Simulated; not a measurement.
Cartesian coordinates (Å):
```xyz
9

O     -0.7207     1.5075     0.6103
C     -0.9595     0.3025     0.7555
C     -0.1965    -0.7359     0.1280
C      0.8514    -0.4042    -0.6749
O      1.2231     0.8335    -0.9222
H     -1.8007    -0.0015     1.3989
H     -0.4493    -1.7726     0.2896
H      1.4616    -1.1500    -1.1739
H      0.5906     1.4206    -0.4113
```
Charge 0, spin multiplicity 1.

Method: the program with frozen-core CCSD(T)/cc-pVTZ // B3LYP-D3(BJ)/def2-TZVP.

The HF energy is -265.73297 Ha. The MP2 correlation energy is -0.94986 Ha.

**Question.** Estimate the CCSD correlation energy, the (T) correction, the total energy and the T1 diagnostic.

**Answer.** 
- CCSD correlation energy = -0.96437 Ha
- (T) correction = -0.04511 Ha
- CCSD(T) total energy = -266.74245 Ha
- T1 diagnostic = 0.018
